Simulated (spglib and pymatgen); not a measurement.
Space group P6₃/mmc (No. 194); a = b = 4.171 Å, c = 7.619 Å, α = β = 90.00°, γ = 120.00°

| atom | site | symmetry | x | y | z |
|---|---|---|---|---|---|
| Ce | 2a | -3m. | 0.0000 | 0.0000 | 0.0000 |
| Ni | 2c | -6m2 | 0.3333 | 0.6667 | 0.2500 |
| Ge | 2d | -6m2 | 0.6667 | 0.3333 | 0.2500 |

Problem. Generate every atomic position in the conventional cell.

Solution. 6 atoms, in fractional coordinates:

```tsv
atom	x	y	z
Ce	0.0000	0.0000	0.0000
Ce	0.0000	0.0000	0.5000
Ni	0.3333	0.6667	0.2500
Ni	0.6667	0.3333	0.7500
Ge	0.3333	0.6667	0.7500
Ge	0.6667	0.3333	0.2500
```

The structure is the DFT-relaxed one (GGA, GGA+U or r2SCAN) of Materials Project entry mp-1076951. Analysis: spglib and pymatgen, 0.01 Å.
